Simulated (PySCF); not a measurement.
Gas-phase reaction: CH3CHO (ethanal) + H2 = CH3OCH3

Energies from PySCF, thermal terms from the rigid-rotor harmonic-oscillator model, ideal gas at 1 bar. The comparison is the NASA 1993 polynomial table, which mixes measured and estimated data. † marks an energy on the PBE0/def2-TZVP geometry and frequencies; other levels use their own. CCSD(T) freezes the core. 6-31G* has spherical d functions here. All species are closed-shell singlets. B3LYP is the form with VWN-RPA correlation. CCSD(T) isn't extrapolated to the basis-set limit; its ΔH°(298 K) is -14.4 kJ in def2-SVP and -19.0 kJ in def2-TZVPP. The harmonic model lacks anharmonicity and excited electronic states, which grow with temperature; levels with a mode under 35 cm⁻¹ are left out. Internal rotation in CH3CHO (ethanal), CH3OCH3 is treated as a harmonic vibration of one conformer, which makes the entropy rough.

ΔH° and ΔS° at 298 K: table -18 kJ, -127 J/K; B3LYP/6-31G* -22 kJ, -129 J/K; CCSD(T)/def2-TZVPP† -19 kJ, -128 J/K; PBE/def2-SVP -22 kJ, -130 J/K; PBE0/def2-QZVP† -29 kJ, -128 J/K.

Question: With the heat capacities included, give log10 K at 800, 1200, 1400, 1800, 2000 K for each.

Answer: 
```csv
T (K),table,B3LYP/6-31G*,CCSD(T)/def2-TZVPP†,PBE/def2-SVP,PBE0/def2-QZVP†
800,-5.8,-5.6,-5.8,-5.7,-5.1
1200,-6.3,-6.3,-6.3,-6.3,-5.9
1400,-6.4,-6.4,-6.5,-6.5,-6.1
1800,-6.6,-6.7,-6.7,-6.7,-6.4
2000,-6.7,-6.7,-6.8,-6.7,-6.5
```
Ten kJ in ΔG° is worth 0.65 decades in K at 800 K and 0.26 at 2000 K. Holding ΔH° and ΔS° at their 298 K values would give -6.2 (table), -6.2 (B3LYP/6-31G*), -6.2 (CCSD(T)/def2-TZVPP†) at 2000 K.
